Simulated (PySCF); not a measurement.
H$_{2}$I$_{2}$Si, charge -1, doublet, at a GFN2-xTB geometry (a state made from the parent by changing its charge; the spin is typed, not shown lowest) (core potentials on I); PySCF with HF/def2-SVP.

PySCF was given this input:
```python
from pyscf import gto, scf

mol = gto.Mole()
mol.atom = '''
    Si   -0.00024782   -0.26846674    0.00989948
    I     2.69655740    0.05306073   -0.01444669
    I    -2.69645401    0.05895204    0.01031632
    H     0.00456522   -1.04473056    1.24278611
    H    -0.00657583   -1.13341199   -1.16246897
'''
mol.basis = 'def2-svp'
mol.ecp = {'I': 'def2-svp'}
mol.charge = -1
mol.spin = 1
mol.verbose = 4
mol.build()

mf = scf.UHF(mol)
mf.kernel()
mf.analyze()
```

What the program printed (banner, timings and long lists left out):

```
PySCF version 2.14.0

[INPUT] verbose = 4
[INPUT] num. atoms = 5
[INPUT] num. electrons = 67
[INPUT] charge = -1
[INPUT] spin (= nelec alpha-beta = 2S) = 1
[INPUT] symmetry False subgroup None
[INPUT] Mole.unit = angstrom
[INPUT] Symbol           X                Y                Z      unit          X                Y                Z       unit  Magmom
[INPUT]  1 Si    -0.000247820000  -0.268466740000   0.009899480000 AA   -0.000468311928  -0.507328612155   0.018707305976 Bohr   0.0
[INPUT]  2 I      2.696557400000   0.053060730000  -0.014446690000 AA    5.095754965169   0.100270247669  -0.027300287506 Bohr   0.0
[INPUT]  3 I     -2.696454010000   0.058952040000   0.010316320000 AA   -5.095559586385   0.111403210084   0.019495019413 Bohr   0.0
[INPUT]  4 H      0.004565220000  -1.044730560000   1.242786110000 AA    0.008627015498  -1.974254632363   2.348525379314 Bohr   0.0
[INPUT]  5 H     -0.006575830000  -1.133411990000  -1.162468970000 AA   -0.012426517742  -2.141838247398  -2.196747981605 Bohr   0.0

nuclear repulsion = 224.807984158002
number of shells = 34
number of NR pGTOs = 172
number of NR cGTOs = 80
basis = def2-svp
ecp = {'I': 'def2-svp'}

******** <class 'pyscf.scf.uhf.UHF'> ********
method = UHF
initial guess = minao
damping factor = 0
level_shift factor = 0
DIIS = <class 'pyscf.scf.diis.CDIIS'>
diis_start_cycle = 1
diis_space = 8
diis_damp = 0
SCF conv_tol = 1e-09
SCF conv_tol_grad = None
SCF max_cycles = 50
direct_scf = True
direct_scf_tol = 1e-13
number electrons alpha = 34  beta = 33
Set gradient conv threshold to 3.16228e-05
init E= -818.932954474647

cycle= 1 E= -881.436183496332  delta_E= -62.5  |g|= 2.17  |ddm|= 7.48
cycle= 2 E= -883.123781495918  delta_E= -1.69  |g|= 0.907  |ddm|= 4.95
cycle= 3 E= -883.404533179002  delta_E= -0.281  |g|= 0.0766  |ddm|= 1.15
cycle= 4 E= -883.409548920127  delta_E= -0.00502  |g|= 0.0271  |ddm|= 0.157
cycle= 5 E= -883.410415374478  delta_E= -0.000866  |g|= 0.0107  |ddm|= 0.0525
cycle= 6 E= -883.410673154886  delta_E= -0.000258  |g|= 0.00329  |ddm|= 0.0362
cycle= 7 E= -883.410703940166  delta_E= -3.08e-05  |g|= 0.00128  |ddm|= 0.0131
cycle= 8 E= -883.410708963106  delta_E= -5.02e-06  |g|= 0.000482  |ddm|= 0.00585
cycle= 9 E= -883.410709697836  delta_E= -7.35e-07  |g|= 0.000169  |ddm|= 0.00262
cycle= 10 E= -883.410709781581  delta_E= -8.37e-08  |g|= 7.06e-05  |ddm|= 0.000858
cycle= 11 E= -883.410709798193  delta_E= -1.66e-08  |g|= 2.44e-05  |ddm|= 0.000403
cycle= 12 E= -883.410709800334  delta_E= -2.14e-09  |g|= 1.07e-05  |ddm|= 0.000121
cycle= 13 E= -883.410709800778  delta_E= -4.45e-10  |g|= 4.01e-06  |ddm|= 6.11e-05
Extra cycle  E= -883.410709800814  delta_E= -3.59e-11  |g|= 2.6e-06  |ddm|= 1.16e-05
converged SCF energy = -883.410709800814  <S^2> = 0.75885289  2S+1 = 2.0088334
**** SCF Summaries ****
Total Energy =                        -883.410709800814402
Nuclear Repulsion Energy =             224.807984158001943
One-electron Energy =                -1898.616044979624803
Two-electron Energy =                  790.397351020808401
Two-electron Coulomb Energy =          854.102211879306196
DFT Exchange-Correlation Energy =      -63.704860858497796
**** MO energy ****
                             alpha | beta                alpha | beta
MO #1   energy= -68.64198836969    | -68.6354987211118  occ= 1 | 1
MO #2   energy= -7.5421466688866   | -7.54060890991026  occ= 1 | 1
MO #3   energy= -7.54214615923892  | -7.54060882183015  occ= 1 | 1
MO #4   energy= -6.01195484636538  | -6.00100608965119  occ= 1 | 1
MO #5   energy= -5.39472578726331  | -5.39189335941387  occ= 1 | 1
MO #6   energy= -5.39472373225656  | -5.39189255430471  occ= 1 | 1
MO #7   energy= -5.38854797522246  | -5.38770235871471  occ= 1 | 1
MO #8   energy= -5.38854708236434  | -5.38770206833507  occ= 1 | 1
MO #9   energy= -5.38819702675555  | -5.3875957871782   occ= 1 | 1
MO #10  energy= -5.38819616424349  | -5.38759552329644  occ= 1 | 1
MO #11  energy= -4.12351677647012  | -4.11435175950718  occ= 1 | 1
MO #12  energy= -4.11802669222144  | -4.11194822297453  occ= 1 | 1
MO #13  energy= -4.11694315665226  | -4.10516587687632  occ= 1 | 1
MO #14  energy= -2.08839846742861  | -2.0867177484289   occ= 1 | 1
MO #15  energy= -2.0883854052969   | -2.08671248518232  occ= 1 | 1
MO #16  energy= -2.08631054812418  | -2.08467690743925  occ= 1 | 1
MO #17  energy= -2.08630332809702  | -2.08467580357094  occ= 1 | 1
MO #18  energy= -2.08599969033749  | -2.08461140763296  occ= 1 | 1
MO #19  energy= -2.08599311759834  | -2.08461121829806  occ= 1 | 1
MO #20  energy= -2.08043356647237  | -2.07987931802196  occ= 1 | 1
MO #21  energy= -2.08043281790673  | -2.07987894142596  occ= 1 | 1
MO #22  energy= -2.08043095436808  | -2.07987880618809  occ= 1 | 1
MO #23  energy= -2.08043007268888  | -2.07987846073468  occ= 1 | 1
MO #24  energy= -0.716057631541729 | -0.701067082417232 occ= 1 | 1
MO #25  energy= -0.703275410466545 | -0.690911397943672 occ= 1 | 1
MO #26  energy= -0.549674179261956 | -0.518699577268684 occ= 1 | 1
MO #27  energy= -0.362155813761447 | -0.355742253629032 occ= 1 | 1
MO #28  energy= -0.282116380449695 | -0.253257516697273 occ= 1 | 1
MO #29  energy= -0.27123397735909  | -0.217409393491286 occ= 1 | 1
MO #30  energy= -0.205481073567764 | -0.200447552478164 occ= 1 | 1
MO #31  energy= -0.203676050914922 | -0.194687651552403 occ= 1 | 1
MO #32  energy= -0.194233471868033 | -0.190665612456664 occ= 1 | 1
MO #33  energy= -0.193240596693878 | -0.190085360233585 occ= 1 | 1
MO #34  energy= -0.129353160026668 | 0.189645541648702  occ= 1 | 0
MO #35  energy= 0.288074863053295  | 0.308200544010211  occ= 0 | 0
MO #36  energy= 0.30778390806549   | 0.346795066362193  occ= 0 | 0
MO #37  energy= 0.344610343058538  | 0.34905315684158   occ= 0 | 0
MO #38  energy= 0.480744666992848  | 0.49694118863389   occ= 0 | 0
MO #39  energy= 0.587713345615855  | 0.589952773109503  occ= 0 | 0
MO #40  energy= 0.592379252699996  | 0.601835212648058  occ= 0 | 0
MO #41  energy= 0.611702901222157  | 0.617962988760212  occ= 0 | 0
MO #42  energy= 0.632081162933936  | 0.649170223471424  occ= 0 | 0

spin_pop of  0 Si 1s       -0.00000
spin_pop of  0 Si 2s        0.00003
spin_pop of  0 Si 3s        0.15857
spin_pop of  0 Si 4s       -0.00032
spin_pop of  0 Si 2px      -0.00000
spin_pop of  0 Si 2py       0.00000
spin_pop of  0 Si 2pz       0.00000
spin_pop of  0 Si 3px      -0.03299
spin_pop of  0 Si 3py       0.48112
spin_pop of  0 Si 3pz       0.02107
spin_pop of  0 Si 4px       0.00074
spin_pop of  0 Si 4py      -0.00341
spin_pop of  0 Si 4pz      -0.00004
spin_pop of  0 Si 3dxy     -0.00004
spin_pop of  0 Si 3dyz     -0.00203
spin_pop of  0 Si 3dz^2     0.00042
spin_pop of  0 Si 3dxz      0.00000
spin_pop of  0 Si 3dx2-y2    0.00855
spin_pop of  1 I 4s       -0.00000
spin_pop of  1 I 5s        0.00365
spin_pop of  1 I 6s        0.00260
spin_pop of  1 I 7s        0.00103
spin_pop of  1 I 4px       0.00002
spin_pop of  1 I 4py       0.00120
spin_pop of  1 I 4pz       0.00017
spin_pop of  1 I 5px       0.00030
spin_pop of  1 I 5py       0.00020
spin_pop of  1 I 5pz       0.00003
spin_pop of  1 I 6px       0.00083
spin_pop of  1 I 6py       0.15687
spin_pop of  1 I 6pz       0.01915
spin_pop of  1 I 7px      -0.00125
spin_pop of  1 I 7py       0.00093
spin_pop of  1 I 7pz      -0.00024
spin_pop of  1 I 4dxy     -0.00020
spin_pop of  1 I 4dyz     -0.00014
spin_pop of  1 I 4dz^2    -0.00054
spin_pop of  1 I 4dxz      0.00020
spin_pop of  1 I 4dx2-y2    0.00006
spin_pop of  1 I 5dxy      0.00019
spin_pop of  1 I 5dyz      0.00043
spin_pop of  1 I 5dz^2     0.00058
spin_pop of  1 I 5dxz      0.00092
spin_pop of  1 I 5dx2-y2    0.00011
spin_pop of  2 I 4s       -0.00000
spin_pop of  2 I 5s        0.00365
spin_pop of  2 I 6s        0.00260
spin_pop of  2 I 7s        0.00103
spin_pop of  2 I 4px       0.00002
spin_pop of  2 I 4py       0.00120
spin_pop of  2 I 4pz       0.00017
spin_pop of  2 I 5px       0.00030
spin_pop of  2 I 5py       0.00020
spin_pop of  2 I 5pz       0.00003
spin_pop of  2 I 6px       0.00083
spin_pop of  2 I 6py       0.15711
spin_pop of  2 I 6pz       0.01887
spin_pop of  2 I 7px      -0.00121
spin_pop of  2 I 7py       0.00093
spin_pop of  2 I 7pz      -0.00024
spin_pop of  2 I 4dxy     -0.00020
spin_pop of  2 I 4dyz     -0.00014
spin_pop of  2 I 4dz^2    -0.00054
spin_pop of  2 I 4dxz      0.00020
spin_pop of  2 I 4dx2-y2    0.00006
spin_pop of  2 I 5dxy      0.00019
spin_pop of  2 I 5dyz      0.00043
spin_pop of  2 I 5dz^2     0.00058
spin_pop of  2 I 5dxz      0.00092
spin_pop of  2 I 5dx2-y2    0.00010
spin_pop of  3 H 1s       -0.00274
spin_pop of  3 H 2s       -0.00006
spin_pop of  3 H 2px       0.00005
spin_pop of  3 H 2py      -0.00018
spin_pop of  3 H 2pz       0.00000
spin_pop of  4 H 1s       -0.00274
spin_pop of  4 H 2s       -0.00005
spin_pop of  4 H 2px       0.00005
spin_pop of  4 H 2py      -0.00021
spin_pop of  4 H 2pz       0.00003
In total            34.00000 | 33.00000

WARN: System has nonzero charge -1; the dipole moment is origin-dependent.
Location of origin: [0. 0. 0.]

Dipole moment(X, Y, Z, Debye): -0.00009, -0.09979,  0.00368
```
